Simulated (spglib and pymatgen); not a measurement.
Pr₅Bi₃: a form to analyse

This cell was written in a non-standard basis with a shifted origin.

```xyz
16
Lattice="4.1604 7.0990 8.2745 6.6071 -5.6710 -4.0090 4.6272 -3.7065 -10.0511" Properties=species:S:1:pos:R:3 pbc="T T T"
Bi     8.0757    -5.1694    -9.8956
Bi     9.9066    -2.6560    -6.0135
Bi     3.2297     5.3099     6.0942
Bi     3.9692    -1.7773    -3.7821
Bi     6.2986     2.8084     0.6103
Bi     8.3483    -1.4511    -1.4463
Pr     7.0619    -1.7011    -4.7709
Pr     8.4834     2.2873     3.3898
Pr     5.0513     4.3851     3.3642
Pr    11.1541    -4.2329    -8.7674
Pr    10.6684    -0.3036    -3.6659
Pr     3.0947     1.5714     1.2581
Pr    10.4846    -7.2371   -11.3573
Pr     5.5369     0.4559    -1.7374
Pr     9.1433     1.8535    -0.6323
Pr     8.1673    -5.3807    -6.3295
```

Problem. Find the space group, the conventional cell and the occupied Wyckoff positions.

Solution. Hexagonal, point group 6/mmm, Pearson symbol hP16; the primitive cell holds 16 atoms. Sites, in one of the equivalent choices of origin:

Space group P6₃/mcm (No. 193); a = 9.586 Å, b = 9.586 Å, c = 6.655 Å, α = 90.00°, β = 90.00°, γ = 120.00°

| atom | site | symmetry | x | y | z |
|---|---|---|---|---|---|
| Pr | 4d | 3.2 | 0.3333 | 0.6667 | 0.0000 |
| Pr | 6g | m2m | 0.2497 | 0.2497 | 0.2500 |
| Bi | 6g | m2m | 0.6143 | 0.6143 | 0.2500 |

Coordinates from mp-1105548 of the Materials Project (computed, not measured). Analysis: spglib and pymatgen, 0.01 Å.
